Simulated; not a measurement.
Some atoms of an NVE trajectory of composition Li15Si4, cell Li60Si16, brought to this temperature after a much hotter stage, at a temperature that wasn't checked against the liquidus, so perhaps supercooled [in the run: it was liquid; mean temperature 1009 K (target 1030 K); density 0.98 g/cm³]; time step 1.5 fs, velocity Verlet. These are r2SCAN (plane waves, PAW) values and carry that method's errors. On the run's last frame a denser k-mesh moved the forces by 0.030 eV/Å rms, the static pressure by 0.01 GPa and the free energy by 2 meV/atom, which is about how far such values are converged.

```
atom  mass (u)                 x y z (Å)                       v (Å/fs)                 F (eV/Å)
----  --------  ------------------------  -----------------------------  -----------------------
Li3      6.940  6.08950 -3.96587 0.35186   -0.006922 -0.017483 0.004833   -0.1740 0.0406 -0.0696
Li6      6.940  6.97018 -4.02055 3.65454    0.002117 -0.021981 0.015126   -0.1165 1.0278 -0.2255
Si65    28.085   4.00720 3.31682 8.43337  -0.009054 -0.001996 -0.001636  -0.3489 -0.3547 -1.0612
Si66    28.085   7.56535 4.27709 8.66246   0.000192 -0.001572 -0.000938   -0.5954 0.4419 -0.3469
Si68    28.085  0.29062 4.38998 11.03847   -0.010521 0.002736 -0.004888   -0.5320 0.5665 -0.3191
Si70    28.085  5.93527 10.86604 7.50920   0.000168 -0.003354 -0.004849    -0.7844 0.1974 0.3436
```

Give their positions one step later.

x' = x + vΔt + FΔt²/(2m), with 1 eV/(Å·u) = 0.0096485 Å/fs².
```csv
atom,x' y' z' (Å)
Li3,6.07885 -3.99203 0.35901
Li6,6.97318 -4.05192 3.67687
Si65,3.99348 3.31369 8.43051
Si66,7.56541 4.27490 8.66092
Si68,0.27463 4.39430 11.03101
Si70,5.93522 10.86108 7.50206
```
